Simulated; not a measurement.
Two spin states of CoH, each at its own minimum; 2S+1 = 1, 3, 5 were tried, and the measured ground state has 3. No spin–orbit coupling. Co is treated without relativity.

```tsv
level	energy of the multiplicity-5 state above the multiplicity-3 state (kcal/mol)
PBE/def2-TZVPP	30.65
PBE0/def2-TZVPP	20.17
wB97X-V/def2-TZVPP	25.17
CCSD/def2-TZVPP	9.16
CCSD(T)/def2-TZVPP	13.65
```

The rows run from 9.16 (CCSD/def2-TZVPP) to 30.65 kcal/mol (PBE/def2-TZVPP). The 3 functionals in def2-TZVPP without D3 or D4 span 10.48, from PBE0 to PBE.

Each state is the lowest solution found for its spin in def2 and cc sets.

Correlated levels freeze the inner cores; with def2 sets outer-core shells near the valence are correlated too.

Run with an electronic-structure code (Gaussian orbitals). Each number belongs to the level named beside it.

The program is a first-principles code.
